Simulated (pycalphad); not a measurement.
**Effect of Cu content in Zn-Cu**

CALPHAD calculation (pycalphad, COST 507 light-alloy database (1999)), 1 atm. No gas phase is included, though pure Zn would boil below 1343 K. These are 1990s assessments: newer ones move some temperatures and phases. Amounts are mole fractions of atoms.

```
alloy              liquidus (K)  first solid  solidus (K)                         phases at 610 K
-----------------  ------------  -----------  -----------  --------------------------------------
Zn-23.95Cu (at.%)          1020   CUZN_GAMMA          899               hcp 0.75, CUZN_GAMMA 0.25
Zn-47.9Cu (at.%)           1133          bcc         1123  ordered bcc (B2) 0.62, CUZN_GAMMA 0.38
Zn-95.8Cu (at.%)           1343          fcc         1337                                fcc 1.00
```

Database names, with the compositions (at.%) that they take in these runs: CUZN_GAMMA: Zn 56-69 Cu 31-44. In Cu-Zn the hcp model also describes the ε phase near CuZn₄.
